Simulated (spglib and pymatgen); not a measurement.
Simulated powder pattern, Cu Kα, λ = 1.54184 Å (kinematic, ideal powder, no thermal factors, no anomalous dispersion; the 14 strongest lines at most, above 1 %, up to 2θ = 90°):

```
2θ (°)  I/Imax (%)
------  ----------
21.92           11
26.98          100
34.94           34
36.38          7.3
44.69           24
51.33           38
57.95           23
59.91          9.8
62.67           12
71.27          6.6
74.68          6.6
80.21          9.2
81.90          8.5
85.18          8.1
```

Question: Which structure gives this pattern?
A. LaCrTeO6, P-31c (No. 163), a = b = 5.2497 Å, c = 10.4367 Å, α = β = 90.00°, γ = 120.00°
B. Gd3Te2NO, Pnma (No. 62), a = 13.5536 Å, b = 4.1167 Å, c = 12.2074 Å, α = β = γ = 90.00°
C. GdCrTeO6, P-31c (No. 163), a = b = 5.1356 Å, c = 9.8782 Å, α = β = 90.00°, γ = 120.00°
D. YCrTeO6, P-31c (No. 163), a = b = 5.1914 Å, c = 9.8350 Å, α = β = 90.00°, γ = 120.00°

Answer: C, GdCrTeO6, P-31c (No. 163), a = b = 5.1356 Å, c = 9.8782 Å, α = β = 90.00°, γ = 120.00°

Other candidates: Gd3Te2NO, DFT-relaxed, Materials Project mp-1194646; LaCrTeO6, DFT-relaxed, Materials Project mp-1105175; YCrTeO6, DFT-relaxed, Materials Project mp-1105234.

Structure: Materials Project mp-1188719, relaxed with DFT. Worked out with spglib and pymatgen to 0.01 Å.
